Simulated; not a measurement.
A self-consistent single point of GaN (P6_3mc, 4 atoms in the cell) with the unnamed code

Method: HSE06, PAW files made with PBE (plane waves; the unnamed code).

Input as run:

Input for the unnamed code:
```yaml
# GaN
crystal:
  lattice:
    - [3.140139, 0.000000, 0.000000]
    - [-1.570070, 2.719440, 0.000000]
    - [0.000000, 0.000000, 5.112917]
  atoms:
    - { symbol: Ga, position: [0.666667, 0.333333, 0.499080] }
    - { symbol: Ga, position: [0.333333, 0.666667, 0.999080] }
    - { symbol: N, position: [0.666667, 0.333333, 0.875920] }
    - { symbol: N, position: [0.333333, 0.666667, 0.375920] }
basis:
  ecutwfc: 420.0
kpoints:
  mp_grid: { grid: [7, 7, 3] }
hamiltonian:
  xc: hse06
  pseudopotentials: { paw: { folder: ./paw }, kind: paw }
scf:
  occupations: { method: fixed }
output:
  forces: true
  eigenvalues: true
  stress: true
```

Output, abridged:

```
WARN the atoms were moved onto the symmetric positions of the space group found under crystal.symmetry.tolerance 1.0e-5 (fractional …
WARN output.stress: scf.convergence.dr2_threshold = 1e-7 eV (the SCF's general default) is looser than the 4e-10 eV advised for a printed stress (1e-10 eV for …
WARN output.stress: scf.exx.energy_threshold = 1e-6 eV is looser than the 4e-8 eV advised for a stress under a hybrid functional (1e-8 eV for each atom of the …
WARN dft: RAYON_NUM_THREADS=1 ignored (pool sized by the plan → 1); use --threads N
Pseudopotentials: kind: paw
Pseudopotential: Ga, paw, valence charge 13
Pseudopotential: N, paw, valence charge 5
davidson cushion auto → on  (no smearing: the cushion is to keep the highest requested band from converging to the state above it …
Crystal: 4 atoms, lattice volume = 43.661 Å³
Basis set: ecut = 420 eV, 845 PW (Γ), exchange–correlation on 48×48×72 points (8 copies of the dense FFT grid, shifted against one another)
Bands: 22, of which v1, the nominal top of the filled ones, is band 18 counted from 1 (17 counted from 0)
Symmetry: 12 space group operations
Space group: P63mc (ITA 186), of the structure as read, at distance tolerance 3.5e-5 Å
k-points: 16 of 147 (time reversal used)
PAW frozen core: Ga, regenerated for the run's functional, and the local potential with it
PAW frozen core: N, regenerated for the run's functional, and the local potential with it
Initial density: superposition of atomic densities (chi_scale 0.1, normalization cell, long waves kept (reshape's long-wave potential 0.00 eV rms))
Initial wavefunctions: pseudopotential atomic-orbital guess
Eigensolver: davidson
Functional: x = pbe(κ = 0.804, μ = 0.2195149727645171), c = pbe(β = 0.06672455060314922), warm-up for x = pbe(κ = 0.804, μ = 0.2195149727645171) + 0.25 (exact − pbe) at short range (hse, ω = 0.20786987370883472 Å⁻¹), c = pbe(β = [...]
   [... inner SCF lines left out ...]
SCF 1 stopped early in 5 iterations: F = -8335.702436 eV  dr2 = 1.41e-4
Functional: x = pbe(κ = 0.804, μ = 0.2195149727645171) + 0.25 (exact − pbe) at short range (hse, ω = 0.20786987370883472 Å⁻¹), c = pbe(β = 0.06672455060314922); HSE06 as pw.x's `hse` composes it (authors' and Libxc's form: `xc: wpbeh`)
Exchange kernel: α = 0.2500, screened, ω = 0.2079 Å⁻¹, Wigner–Seitz truncation, v(0) = 1040.8691 eV·Å³, q-mesh 7×7×3, nearest image of the exchange supercell L = 15.34 Å, pair-density grid 15×15×24, without the augmentation charges, whose exchange [...]
SCF 2 stopped early in 5 iterations: F = -8336.769575 eV  dr2 = 6.29e-6
hybrid outer 1: dexx = +1.713e-2 eV, tail = 9.18e-5 eV
Exchange kernel: α = 0.2500, screened, ω = 0.2079 Å⁻¹, Wigner–Seitz truncation, v(0) = 1040.8691 eV·Å³, q-mesh 7×7×3, nearest image of the exchange supercell L = 15.34 Å, pair-density grid 15×15×24, without the augmentation charges, whose exchange [...]
SCF 3 converged in 5 iterations: F = -8336.768868 eV  dr2 = 2.31e-9
hybrid outer 2: dexx = +1.532e-6 eV, tail = 5.16e-8 eV, Δε = 3.06e-3 eV (about 8.93e-5 eV left of the loop's levels), ΔF = 1.72e-3 eV/Å (tail 6.20e-4)
hybrid SCF converged: 2 outer / 10 inner (+5 warm-up), last move |dexx| = 1.53e-6 eV, tail = 5.16e-8 eV
Stability not checked (fock_operator)
Free energy (F): -8336.768867 eV
Frozen-core exchange: fock
Harris-Foulkes:  -8336.768867 eV  (|F-HF|=5.21e-9)
Internal energy: -8336.768867 eV  (E = F + TS)
E sigma→0 (E₀):  -8336.768867 eV
Fermi energy:    9.533863 eV
--- Per-component energies (eV) ---
  E_band       = -70.317371
  E_kinetic    = 484.391632
  E_local      = -2767.268935  (includes V_loc(G=0)·N_el)
  E_nonlocal   = -109.294824
  E_hartree    = 1778.248182
  E_xc         = -198.018420
  E_vxc        = -210.645998  (∫ρ·V_xc dr)
  E_exx        = -124.428399  (= α·E_x^exact, valence–valence)
  E_paw        = -4178.781419  (= ΣΔE_a)
  E_vpaw       = -775.141343  (= ΣTr[D̂ρ^β])
  E_aug_tail   = 0.001346  (compensation charges beyond the density's cutoff)
  E_ewald      = -3221.798238
  E_core_change = 0.180208  (= ΣΔE_core)
  E_smearing   = -0.000000  (= −TS)
  E_closure    = -0.000000  (closes the sum)
  Σ components = -8336.768867   (vs F -8336.768867, Δ=0.00e0)
--- Forces (eV/Å), atoms counted from 1 ---
  atom   1  Ga    -0.00000000     0.00000000    -0.00320405
  atom   2  Ga     0.00000000     0.00000000    -0.00320405
  atom   3  N      0.00000000     0.00000000     0.00315868
  atom   4  N     -0.00000000    -0.00000000     0.00315868
  max |Σ_I F_I| component: 9.07e-5 eV/Å
--- Stress (GPa, compression-positive) ---
        9.042837       0.000000       0.000000
        0.000000       9.042837       0.000000
        0.000000       0.000000       8.606015
  P = ⅓ Tr σ = 8.8972 GPa (88.972 kbar)
  The stress holds the Pulay correction. Without it, at fixed plane waves, as pw.x and ABINIT print it: P = 8.5639 GPa
--- Band table (eV; the first three rows and the last of 16) ---
  k-point 0: bands = ["-8.3509", "-7.5967", "-6.1517", "-6.1343", "-6.1343", "-6.0665", "-6.0665", "-5.8469", "-5.8469", "-5.7460", "-5.7460", "-4.0810", "1.6678", "8.3582", "8.3582", "9.4970", "9.5339", "9.5339", "13.0462", "15.5474", "20.7837", "21.3061"]
  k-point 1: bands = ["-8.0549", "-7.6720", "-6.1251", "-6.1251", "-6.0909", "-6.0909", "-5.9824", "-5.8146", "-5.8146", "-5.7644", "-5.7644", "-5.0729", "3.6073", "7.1209", "8.6407", "8.6407", "9.2285", "9.2285", "14.7614", "15.6984", "20.0765", "20.4418"]
  k-point 2: bands = ["-8.1573", "-7.5600", "-6.1264", "-6.1054", "-6.0517", "-6.0260", "-6.0241", "-5.8646", "-5.8476", "-5.7762", "-5.7412", "-3.9112", "1.9986", "6.9313", "7.9137", "8.1176", "9.2629", "9.3291", "14.2731", "16.6689", "19.7744", "20.4272"]
  k-point 15: bands = ["-7.4811", "-7.4591", "-6.0511", "-6.0035", "-5.9770", "-5.9269", "-5.8497", "-5.8390", "-5.7967", "-5.7853", "-3.8323", "-3.4937", "2.7760", "3.0702", "4.5791", "5.8374", "7.0768", "7.8121", "17.0844", "17.5784", "19.0038", "19.2242"]
```

The run converged, with 15 iterations in all over 3 SCF loops.

The starting cell comes from a database of computed structures (which also holds hypothetical and non-ambient phases and stackings), without a prior relaxation at this level. Its lattice was rescaled by a random factor within 2.5 % of one. With a pressure of about 9 GPa the cell is away from its equilibrium volume at this level. The unnamed code's pressure includes its estimate of the finite-basis (Pulay) stress.
